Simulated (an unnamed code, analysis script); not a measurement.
# Calculated records

**FeGe2: which texture of moments is lowest**

Symmetry: I4/mcm, No. 140, tetragonal system. The conventional cell has a = 5.919 Å, b = 5.919 Å, c = 4.903 Å, α = 90.00°, β = 90.00°, γ = 90.00°. Nearest to Fe lie 2 Fe at 2.45 Å and 8 Ge at 2.55 Å. Nearest to Ge lie 4 Fe at 2.55 Å and 1 Ge at 2.59 Å. Farther neighbours are not listed.

```
method                                                : PBE, PAW set soft_1; spinors, patterns of moment directions started one by one (and 2 further levels or steps)
program                                               : the unnamed code and analysis script 1
settings of one run                                   : cutoff 420 eV, 8×7×7 k-mesh, Fermi-Dirac occupations, smearing width 0.05 eV, patterns started 6
notes                                                 : Without spin–orbit coupling only the angles between moments count. Only the listed patterns were tried. In doubt: the program’s search for lower states was switched off, so a lower magnetic state than those reached may exist.
lowest state found                                    : antiferromagnetic
mean cosine between nearest magnetic neighbours there : 1.0
net moment of the lowest state                        : 0 μB a cell
mean moment in the lowest state                       : 1.52 μB
```

The lowest state found is antiferromagnetic, reached from the start «tetrahedral», 23.7 meV a magnetic atom under the next one (ferromagnetic). 3 of the 6 converged starts end within 0.1 meV of the lowest.

Measured cost of this study's runs, whether or not they are used above (unnamed code, FeGe2, 12 atoms, cutoff 420 eV), on shared hosts:

| run | level | k-mesh | hardware | runs | wall time |
| --- | --- | --- | --- | --- | --- |
| SCF | PBE, spin-polarised | 6×4×4 | 2 threads of Arm Neoverse V1 | 1 | 58 s |
| SCF, from a saved state | PBE, spin-polarised | 8×7×7 | 4 threads of Arm Neoverse V1 | 1 | 39 s |
| SCF | PBE, noncollinear | 8×7×7 | 2 threads of Arm Neoverse V1 | 6 | 8.9 to 36 min each |

Each time is that of one step. Some steps read the files of earlier runs, which need not all be listed here.

[Logs and program files are shortened in this print: banners, set-up blocks, solver, clock and traceback lines can be left out without a mark of their own.]

[Logs are printed without paths, hosts, clocks, repeated set-up lines and the standing remarks that a program may print on its own settings, such as how far it seeks lower states.]

[Hosts, paths, dates, database ids (printed as entryN), source tags and the programs' standing remarks are cut or masked in the printed files.]
